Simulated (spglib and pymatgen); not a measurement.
Ba$_{3}$(CdAs$_{2}$)$_{2}$ in C2/m

```cif
data_As8Ba6Cd4
_chemical_formula_sum 'Ba6 Cd4 As8'
_space_group_name_H-M_alt 'C2/m'
_space_group_IT_number 12
_space_group_name_Hall '-C 2y'
_cell_length_a 17.25185
_cell_length_b 4.63405
_cell_length_c 7.37703
_cell_angle_alpha 90.000
_cell_angle_beta 112.206
_cell_angle_gamma 90.000
loop_
_atom_site_label
_atom_site_type_symbol
_atom_site_symmetry_multiplicity
_atom_site_Wyckoff_symbol
_atom_site_fract_x
_atom_site_fract_y
_atom_site_fract_z
_atom_site_occupancy
Ba1 Ba 4 i 0.14240 0.00000 0.57826 1
Ba2 Ba 2 a 0.00000 0.00000 0.00000 1
Cd1 Cd 4 i 0.33048 0.00000 0.02850 1
As1 As 4 i 0.20702 0.00000 0.18964 1
As2 As 4 i 0.49382 0.00000 0.32575 1
```

### Question
How many optical modes are there at Γ, of which symmetry, and which show in IR and Raman spectra?

### Answer
Point group 2/m, 9 atoms in the primitive cell, 27 modes. Γ = 8Ag + 4Bg + 5Au + 10Bu. Acoustic: Au + 2Bu. IR active: 4Au + 8Bu. Raman active: 8Ag + 4Bg. Silent: none. (Labels as in phonopy's character tables, standard setting.)

The structure is the DFT-relaxed one (GGA, GGA+U or r2SCAN) of Materials Project entry mp-1080464. Analysis: spglib and pymatgen, 0.01 Å.
